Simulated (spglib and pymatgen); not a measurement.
Given:

```
Cs6Ge2O7
1.0
    7.22810     0.00000     0.00000
    0.00000     9.83758     0.00000
   -7.02895     0.00000     9.87718
Cs Ge O
12 4 14
Direct
  0.60990   0.78000   0.72420
  0.39010   0.22000   0.27580
  0.39010   0.28000   0.77580
  0.60990   0.72000   0.22420
  0.97360   0.64590   0.08970
  0.02640   0.35410   0.91030
  0.02640   0.14590   0.41030
  0.97360   0.85410   0.58970
  0.20750   0.52540   0.45560
  0.79250   0.47460   0.54440
  0.79250   0.02540   0.04440
  0.20750   0.97460   0.95560
  0.33030   0.86670   0.37540
  0.66970   0.13330   0.62460
  0.66970   0.36670   0.12460
  0.33030   0.63330   0.87540
  0.50000   0.00000   0.50000
  0.50000   0.50000   0.00000
  0.73200   0.07890   0.78100
  0.26800   0.92110   0.21900
  0.26800   0.57890   0.71900
  0.73200   0.42110   0.28100
  0.49550   0.27900   0.56470
  0.50450   0.72100   0.43530
  0.50450   0.77900   0.93530
  0.49550   0.22100   0.06470
  0.91510   0.34340   0.12830
  0.08490   0.65660   0.87170
  0.08490   0.84340   0.37170
  0.91510   0.15660   0.62830
```

### Question
Reduce this cell to its standard setting and name the space group.

### Answer
Monoclinic, point group 2/m, Pearson symbol mP30; the primitive cell holds 30 atoms. Sites, in one of the equivalent choices of origin:

Space group P2₁/c (No. 14); a = 7.228 Å, b = 9.838 Å, c = 12.123 Å, α = 90.00°, β = 125.44°, γ = 90.00°

```tsv
atom	site	symmetry	x	y	z
Cs	4e	1	0.3901	0.2200	0.2758
Cs	4e	1	0.0264	0.1459	0.4103
Cs	4e	1	0.7925	0.0254	0.0444
Ge	4e	1	0.6697	0.3667	0.1246
O	2d	-1	0.5000	0.0000	0.5000
O	4e	1	0.2680	0.9211	0.2190
O	4e	1	0.4955	0.2210	0.0647
O	4e	1	0.0849	0.8434	0.3717
```

The structure is the DFT-relaxed one (GGA, GGA+U or r2SCAN) of Materials Project entry mp-1178450. By spglib and pymatgen, symprec 0.01 Å.
